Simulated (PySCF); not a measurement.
Method: PySCF 2.14.0 with B3LYP-D3(BJ)/def2-TZVP. Isolated molecules, 0 K electronic values unless said otherwise. One relaxed conformer stands for a flexible species; it need not be the lowest. B3LYP has the VWN-RPA correlation part, as in Gaussian. 

Reference species (SMILES): `O=C[C@@H]1CO1` (O–C–C–O torsion 155°) (neutral, multiplicity 1).

```json
{
 "LUMO": "-1.56 eV",
 "HOMO": "-7.55 eV"
}
```

Changed species: `O/C=C\C=O` (O–C–C–C torsion 0°, C–C–O–H torsion 0°).

What does the change do to the LUMO and HOMO?

the LUMO decreases by 0.47 eV, to -2.03 eV; the HOMO goes up by 0.28 eV, to -7.27 eV.
